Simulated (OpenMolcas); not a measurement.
System: [TiCl4]2-, a model complex in vacuum: tetrahedral, Ti–Cl 2.44 Å; shape imposed, not necessarily the one it adopts.

Parameters from state-averaged CASSCF(2,5) on the 3d orbitals, ANO-RCC-VDZP, scalar-relativistic DKH2, RICD integrals (OpenMolcas):

```
Quantity                                                Value
--------------------------------  ---------------------------
B (Racah)                                            786 cm⁻¹
C (Racah)                                           3018 cm⁻¹
10Dq                                                3190 cm⁻¹
One-electron ligand-field levels  0, 0, 3190, 3190, 3190 cm⁻¹
```

The parameters are least-squares fits to the active-space integrals of the highest spin's orbitals (rms remainder 203 cm⁻¹), not to the state energies.

Task: List the lowest spin-free CASSCF states.

Result: 
```tsv
state	orbital degeneracy	energy (cm⁻¹)
3A2	1	0.0
3T2	3	3390
3T1(1)	3	5850
1E(1)	2	11450
1T2(1)	3	14470
3T1(2)	3	15960
```

Ligand-to-metal charge-transfer configurations lie outside the minimal active space. Bond lengths were set by rule and not optimised; energies are vertical at this geometry. CASSCF on this space leaves out dynamic correlation. Anions stand alone here, with no counter-ions or solvent.
